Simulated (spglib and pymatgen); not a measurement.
```cif
data_Cu2La2O2SSe
_chemical_formula_sum 'La2 Cu2 Se1 S1 O2'
_space_group_name_H-M_alt 'P4mm'
_space_group_IT_number 99
_space_group_name_Hall 'P 4 -2'
_cell_length_a 4.03601
_cell_length_b 4.03601
_cell_length_c 8.71327
_cell_angle_alpha 90.000
_cell_angle_beta 90.000
_cell_angle_gamma 90.000
loop_
_atom_site_label
_atom_site_type_symbol
_atom_site_symmetry_multiplicity
_atom_site_Wyckoff_symbol
_atom_site_fract_x
_atom_site_fract_y
_atom_site_fract_z
_atom_site_occupancy
La1 La 1 b 0.50000 0.50000 0.85885 1
La2 La 1 a 0.00000 0.00000 0.14590 1
Cu1 Cu 2 c 0.00000 0.50000 0.49163 1
Se1 Se 1 a 0.00000 0.00000 0.66815 1
S1 S 1 b 0.50000 0.50000 0.33867 1
O1 O 2 c 0.00000 0.50000 0.00259 1
```

How many optical modes are there at Γ, of which symmetry, and which show in IR and Raman spectra?

Point group 4mm, 8 atoms in the primitive cell, 24 modes. Γ = 6A1 + 2B1 + 8E. Acoustic: A1 + E. IR active: 5A1 + 7E. Raman active: 5A1 + 2B1 + 7E. Silent: none. (Labels as in phonopy's character tables, standard setting.)

Coordinates from mp-1223243 of the Materials Project (computed, not measured). Worked out with spglib and pymatgen to 0.01 Å.
